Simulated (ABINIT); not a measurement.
Input and output of a self-consistent single point for SiRu (Pm-3m, 2 atoms in the cell) (ABINIT).

Computed with LDA (PW92), spin-orbit coupling, PAW (JTH v2.0 LDA PAW) (plane waves; ABINIT).

```xyz
2
Lattice="2.9161 0.0000 0.0000 0.0000 2.9161 0.0000 0.0000 0.0000 2.9161" Properties=species:S:1:pos:R:3 pbc="T T T"
Si     1.4581     1.4581     1.4581
Ru     0.0000     0.0000     0.0000
```

Reference input (self-consistent single point, DFT, LDA (PW92), plane waves, PAW (JTH v2.0 LDA PAW)): pseudos = [Si.LDA_PW-JTH.xml, Ru.LDA_PW-JTH.xml]; ecut = 544 eV; pawecutdg = 1088 eV; pawxcdev = 0; occopt = 3; tsmear = 0.00367493 Ha; ngkpt = 8 8 8; nshiftk = 1; shiftk = 0 0 0; potentials = JTH v2.0 LDA PAW; nband = 15; kptopt = 1. This run's input differs from it in these lines:

```diff
@@ -18,6 +18,8 @@
 pawxcdev 0
+nspinor 2
+nspden 1
 occopt 3
 tsmear 0.00367493
-nband 15
-kptopt 1
+nband 34
+kptopt 4
 ngkpt 8 8 8
```

Output (repeated stretches shortened):

```
--- !BeginCycle
solver: {iscf: 17, nstep: 60, nline: 4, wfoptalg: 10, }
tolerances: {tolvrs: 1.00E-12, }
...

     iter   Etot(hartree)      deltaE(h)  residm     nres2
 ETOT  1  -97.128061638113    -9.713E+01 1.423E+01 1.166E+01
 ETOT  2  -100.06600337911    -2.938E+00 1.306E-01 1.142E+01
 ETOT  3  -100.02324013611     4.276E-02 1.130E-01 2.330E+00
 ETOT  4  -100.01854897043     4.691E-03 2.878E-02 1.568E+00
 ETOT  5  -100.01217612633     6.373E-03 2.729E-02 2.481E-02
   [... 37 lines left out ...]
 ETOT 43  -100.01347179279    -1.222E-12 4.156E-05 3.424E-12
 ETOT 44  -100.01347179279    -6.537E-13 4.923E-05 1.599E-12
 ETOT 45  -100.01347179279     2.842E-13 3.984E-05 2.207E-12
 ETOT 46  -100.01347179279     1.421E-13 4.710E-05 8.402E-13
 At SCF step   46       nres2   =  8.40E-13 < tolvrs=  1.00E-12 =>converged.

 Cartesian components of stress tensor (hartree/bohr^3)
  sigma(1 1)=  2.18306578E-04  sigma(3 2)=  0.00000000E+00
  sigma(2 2)=  2.18306578E-04  sigma(3 1)=  0.00000000E+00
  sigma(3 3)=  2.18306578E-04  sigma(2 1)=  0.00000000E+00

 ----iterations are completed or convergence reached----

 reduced coordinates (array xred) for    2 atoms
       0.500000000000      0.500000000000      0.500000000000
       0.000000000000      0.000000000000      0.000000000000
 cartesian forces (eV/Angstrom) at end:
    1     -0.00000000000000    -0.00000000000000    -0.00000000000000
    2     -0.00000000000000    -0.00000000000000    -0.00000000000000
 frms,max,avg= 0.0000000E+00 0.0000000E+00   0.000E+00  0.000E+00  0.000E+00 e/A
   [... lines left out ...]
 Fermi (or HOMO) energy (hartree) =   0.51607   Average Vxc (hartree)=  -0.47623
   [... lines left out ...]
'-kT*entropy'       : -3.28587578725549E-04
total_energy        : -1.00013471621718E+02
total_energy_eV     : -2.72150496746979E+03
...

-Cartesian components of stress tensor (GPa)         [Pressure= -6.4228E+00 GPa]
- sigma(1 1)=  6.42280018E+00  sigma(3 2)=  0.00000000E+00
- sigma(2 2)=  6.42280018E+00  sigma(3 1)=  0.00000000E+00
- sigma(3 3)=  6.42280018E+00  sigma(2 1)=  0.00000000E+00

 Calculation completed.
```

The run converged in 46 iterations. Against the reference run the pressure moves little (-6.49 to -6.42 GPa).

The starting cell comes from a database of computed structures (which also holds hypothetical and non-ambient phases and stackings), without a prior relaxation at this level. With a pressure of about -6 GPa the cell is away from its equilibrium volume at this level.

Cost on one core of a shared machine: roughly 6 min.
